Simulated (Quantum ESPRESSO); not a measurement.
Quick settings and what they miss: CsCd4As3 (P1, 8 atoms in the cell)

Self-consistent single point.

```yaml
crystal:
  lattice:
    - [4.54215, 0.00000, 0.00000]
    - [0.00000, 4.54215, 0.00000]
    - [0.00000, 0.00000, 10.94794]
  atoms:
    - { symbol: Cs, position: [0.99620, 0.00153, 0.49911] }
    - { symbol: Cd, position: [0.50179, 0.00482, 0.83838] }
    - { symbol: Cd, position: [0.50127, 0.00986, 0.16269] }
    - { symbol: Cd, position: [0.00410, 0.49383, 0.83952] }
    - { symbol: Cd, position: [0.99316, 0.50069, 0.16074] }
    - { symbol: As, position: [0.50222, 0.50054, 0.70557] }
    - { symbol: As, position: [0.50242, 0.49684, 0.29604] }
    - { symbol: As, position: [0.99885, 0.99190, 0.99794] }
```

Computed with LDA (PZ), GBRV 1.5 ultrasoft (LDA) pseudopotentials (plane waves; Quantum ESPRESSO).

Base settings: ecutwfc = 40 Ry; ecutrho = 200 Ry; occupations = smearing; smearing = gauss; degauss = 0.0036749 Ry; potentials = {Cs: cs_lda_v1.uspp.F.UPF, Cd: cd_lda_v1.uspp.F.UPF, As: as_lda_v1.uspp.F.UPF}; K_POINTS = automatic 3 3 2 0 0 0; conv_thr = 1e-09 Ry; mixing_beta = 0.7.

Tight run (finer mesh or higher cutoff; not a proven limit): ecutwfc: 40 Ry → 56 Ry; ecutrho: 200 Ry → 280 Ry; conv_thr: 1e-09 Ry → 7.3e-11 Ry; K_POINTS: automatic 3 3 2 0 0 0 → automatic 5 5 3 0 0 0. It gave Fermi level (on the code's own zero) 6.98 eV; pressure -3.46 GPa; largest force (vector length) 0.303 eV/Å.

Quick runs, as changes from the base:
- A: the base itself
- B: ecutwfc: 40 Ry → 28 Ry; ecutrho: 200 Ry → 140 Ry; smearing: gauss → cold; degauss: 0.0036749 Ry → 0.036749 Ry; conv_thr: 1e-09 Ry → 7.3e-06 Ry; K_POINTS: automatic 3 3 2 0 0 0 → automatic 4 4 4 1 1 1
- C: K_POINTS: automatic 3 3 2 0 0 0 → automatic 4 4 4 0 0 0

Energies are extrapolated to zero smearing width, which holds to low order in the width alone (under cold and Methfessel-Paxton smearing the free energy itself is taken).

Dashes: pressure of B, not trusted under this conv_thr with d or f elements.

The count of work is k-points × plane waves × bands × iterations; it is no time. Core times come from one kind of shared machine and are given to one figure; runs under 30 s give none.

The starting cell comes from a database of computed structures (which also holds hypothetical and non-ambient phases and stackings), without a prior relaxation at this level. Its atoms were displaced at random from the sites of space group no. 123. The run gives no clean gap (levels at the Fermi energy touch, overlap or are partly filled at this smearing), which alone does not show that the compound is a metal. Without a gap this mesh is coarse (it stands for a supercell whose shortest vector is 14 Å).

```tsv
run	energy less tight (meV/atom)	pressure less tight (GPa)	largest miss in a force vector (eV/Å)	count of work / tight	core time / tight (rough)
A	80.4	0.75	0.167	0.15	0.1
B	33.6	–	0.096	0.18	0.2
C	36.3	0.54	0.049	0.54	0.5
```

Among the runs at the tight run's level, the energy misses run from 33.6 to 80.4 meV/atom.

Left out of this page: 3 runs of the series outside the window shown, repeating another row's setting, or not comparable.
